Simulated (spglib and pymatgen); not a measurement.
RbBi2: one structure

```
CELL_PARAMETERS angstrom
      0.00000     4.80140     4.80140
      4.80140     0.00000     4.80140
      4.80140     4.80140     0.00000
ATOMIC_POSITIONS crystal
  Rb 0.00000 0.00000 0.00000
  Rb 0.25000 0.25000 0.25000
  Bi 0.12500 0.62500 0.62500
  Bi 0.62500 0.62500 0.12500
  Bi 0.62500 0.12500 0.62500
  Bi 0.62500 0.62500 0.62500
```

### Question
Convert this structure to an XYZ file.

### Answer

```xyz
6
Lattice="0.0000 4.8014 4.8014 4.8014 0.0000 4.8014 4.8014 4.8014 0.0000" Properties=species:S:1:pos:R:3 pbc="T T T"
Rb     0.0000     0.0000     0.0000
Rb     2.4007     2.4007     2.4007
Bi     6.0017     3.6010     3.6010
Bi     3.6010     3.6010     6.0017
Bi     3.6010     6.0017     3.6010
Bi     6.0017     6.0017     6.0017
```

Coordinates from mp-23253 of the Materials Project (computed, not measured). By spglib and pymatgen, symprec 0.01 Å.
